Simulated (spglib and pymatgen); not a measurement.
Space group I4₁md (No. 109); a = 4.376 Å, b = 4.376 Å, c = 14.743 Å, α = 90.00°, β = 90.00°, γ = 90.00°

```
atom  site  symmetry       x       y       z
----  ----  --------  ------  ------  ------
La      4a      2mm.  0.0000  0.0000  0.2502
Al      4a      2mm.  0.0000  0.0000  0.6672
Ge      4a      2mm.  0.0000  0.0000  0.8341
```

Which reflections appear in the electron diffraction pattern down [100]?

one of each Friedel pair, out to 0.65 1/Å (kinematic intensities, thin crystal, no double diffraction; above 0.5 % of the strongest):

| hkl | g (1/Å) | d (Å) | I (%) |
|---|---|---|---|
| 011 | 0.238 | 4.195 | 3.0 |
| 0 1 -1 | 0.238 | 4.195 | 3.0 |
| 004 | 0.271 | 3.686 | 23 |
| 013 | 0.306 | 3.268 | 30 |
| 0 1 -3 | 0.306 | 3.268 | 30 |
| 015 | 0.409 | 2.445 | 55 |
| 0 1 -5 | 0.409 | 2.445 | 55 |
| 020 | 0.457 | 2.188 | 100 |
| 017 | 0.527 | 1.898 | 33 |
| 0 1 -7 | 0.527 | 1.898 | 33 |
| 024 | 0.531 | 1.882 | 7.9 |
| 0 2 -4 | 0.531 | 1.882 | 7.9 |
| 008 | 0.543 | 1.843 | 8.1 |
| 019 | 0.652 | 1.534 | 7.2 |
| 0 1 -9 | 0.652 | 1.534 | 7.2 |

The structure is the DFT-relaxed one (GGA, GGA+U or r2SCAN) of Materials Project entry mp-11511. Analysis: spglib and pymatgen, 0.01 Å.
